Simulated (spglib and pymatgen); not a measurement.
Space group Pm-3m (No. 221); a = 4.876 Å, b = 4.876 Å, c = 4.876 Å, α = 90.00°, β = 90.00°, γ = 90.00°

```tsv
atom	site	symmetry	x	y	z
Gd	3d	4/mm.m	0.0000	0.0000	0.5000
In	1b	m-3m	0.5000	0.5000	0.5000
N	1a	m-3m	0.0000	0.0000	0.0000
```

All Gd atoms are moved by 0.15 Å along [111], the rest is kept.

**Question.** Give the symmetry of the changed crystal and its independent sites.

**Answer.** Trigonal, point group 3m (order 6, from 48), Pearson symbol hR5. (No energy is implied.) Sites in one of the equivalent settings:

Space group R3m, hexagonal axes (No. 160); a = 6.8961 Å, b = 6.8961 Å, c = 8.4460 Å, α = 90.00°, β = 90.00°, γ = 120.00°

```
atom  site  symmetry       x       y       z
----  ----  --------  ------  ------  ------
Gd      9b        .m  0.5000  0.5000  0.5178
In      3a        3m  0.0000  0.0000  0.5000
N       3a        3m  0.0000  0.0000  0.0000
```

Coordinates from mp-637378 of the Materials Project (computed, not measured). Analysis: spglib and pymatgen, 0.01 Å.
